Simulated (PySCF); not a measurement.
Zr(OH)4 (H4O4Zr), SMILES [OH][Zr]([OH])([OH])[OH], multiplicity 1. The structure is a stationary point at PBE-D3(BJ)/def2-SVP. The spin state was assumed, not searched. The isomer is the one that the SMILES or the coordinates give; other isomers of the formula were not compared. The def2 effective core potentials stand for the cores of Zr; spin–orbit coupling is left out. Other conformers were not sampled.

Level of theory: PBE-D3(BJ)/def2-SVP in PySCF.

Harmonic wavenumbers (cm⁻¹): 108, 108, 108, 163, 163, 163, 168, 168, 218, 218, 254, 254, 254, 696, 699, 699, 699, 3892, 3892, 3892, 3897. Rotational constants (GHz): 2.761, 2.761, 2.761; symmetry number 12.

Task: Work out the zero-point energy and the ideal-gas rigid-rotor harmonic-oscillator thermochemistry at 298.15 K and 1 atm.

Result: ZPE = ½ Σ hcν = ½ × 20716 cm⁻¹ = 29.61 kcal/mol. H − E(el) = 37.14 kcal/mol. Entropy in cal/(mol K): translation 41.11, rotation 22.19, vibration 32.67, total 95.96. G − E(el) = 8.52 kcal/mol. Cp = 35.43 cal/(mol K). Modes under 150 cm⁻¹ make the vibrational entropy uncertain.
